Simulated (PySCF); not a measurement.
**From computed data to an observable: chemical shift, span and skew from a shielding tensor**

Ga(H)(Me)(vinyl) (C₃H₇Ga), SMILES [GaH]([CH]=C)[CH3]. Atoms are numbered in the order given.

```xyz
11

Ga    -0.3044    -0.3372     0.0000
H     -1.8708    -0.1995     0.0000
C      0.5594    -2.0999     0.0000
H      0.2408    -2.6794     0.8828
H      0.2408    -2.6794    -0.8828
H      1.6583    -2.0429     0.0000
C      0.6933     1.3422     0.0000
C      0.0532     2.5262     0.0000
H      1.7934     1.3657     0.0000
H      0.5823     3.4898     0.0000
H     -1.0435     2.5876     0.0000
```

Geometry optimised at r2SCAN-D4/def2-SVP. The structure was generated by enumeration; whether it is a known compound was not checked. One conformer was computed; it need not be the lowest.

GIAO shieldings from PBE/pcSseg-1 run with PySCF, non-relativistic, no solvent. The symmetric part of the tensor of C7 has the principal values -99.8, 0.6, 165.5 ppm. The same nucleus in TMS has σ = 182.0 ppm at this level (PySCF, at its B3LYP-D3(BJ)/def2-TZVP geometry).

Question: Work out the isotropic shielding, the ¹³C shift against TMS, the span and the skew.

Answer: 
σ(iso) = (σ11 + σ22 + σ33)/3 = 22.1 ppm. δ = σ(ref) − σ(iso) = 182.0 − (22.1) = 159.9 ppm.
Span Ω = σ33 − σ11 = 265.3 ppm. Skew κ = 3(σ(iso) − σ22)/Ω = 0.24. Tumbling in solution averages the tensor to δ; in a static solid the shielding alone would spread this spin-1/2 line over Ω.
